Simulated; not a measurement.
Space group F-43m (No. 216); a = 4.5643 Å, b = 4.5643 Å, c = 4.5643 Å, α = 90.00°, β = 90.00°, γ = 90.00°

```json
[
 {"atom": "O", "site": "4d", "symmetry": "-43m", "x": "0.7500", "y": "0.7500", "z": "0.7500"},
 {"atom": "Mg", "site": "4a", "symmetry": "-43m", "x": "0.0000", "y": "0.0000", "z": "0.0000"}
]
```

How many optical modes are there at Γ, of which symmetry, and which show in IR and Raman spectra?

Point group -43m, 2 atoms in the primitive cell, 6 modes. Γ = 2T2. Acoustic: T2. IR active: T2. Raman active: T2. Silent: none. (Labels as in phonopy's character tables, standard setting.)

The structure was relaxed: HSE06, not spin-polarised, no dispersion term. The cell is a decorated prototype, which may or may not be a known phase. (spglib and pymatgen; tolerance 0.01 Å.)
